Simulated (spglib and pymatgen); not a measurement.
## EuZnPb: one structure

Consider the following.

```
CELL_PARAMETERS angstrom
      5.75206    -2.44022     0.00000
      5.75206     2.44022     0.00000
     -5.13253     0.00000     5.84507
ATOMIC_POSITIONS crystal
  Eu 0.53885 0.53885 0.78708
  Eu 0.46115 0.46115 0.21292
  Zn 0.14477 0.14477 0.59858
  Zn 0.85523 0.85523 0.40142
  Pb 0.82416 0.82416 0.76391
  Pb 0.17584 0.17584 0.23609
```

Reduce this cell to its standard setting and name the space group.

Monoclinic, point group 2/m, Pearson symbol mS12; the primitive cell holds 6 atoms. Sites, in one of the equivalent choices of origin:

Space group C2/m (No. 12); a = 11.5041 Å, b = 4.8804 Å, c = 7.7787 Å, α = γ = 90.00°, β = 131.29°

| atom | site | symmetry | x | y | z |
|---|---|---|---|---|---|
| Eu | 4i | m | 0.4611 | 0.0000 | 0.2129 |
| Zn | 4i | m | 0.1448 | 0.0000 | 0.5986 |
| Pb | 4i | m | 0.1758 | 0.0000 | 0.2361 |

The structure is the DFT-relaxed one (GGA, GGA+U or r2SCAN) of Materials Project entry mp-1225355. (spglib and pymatgen; tolerance 0.01 Å.)
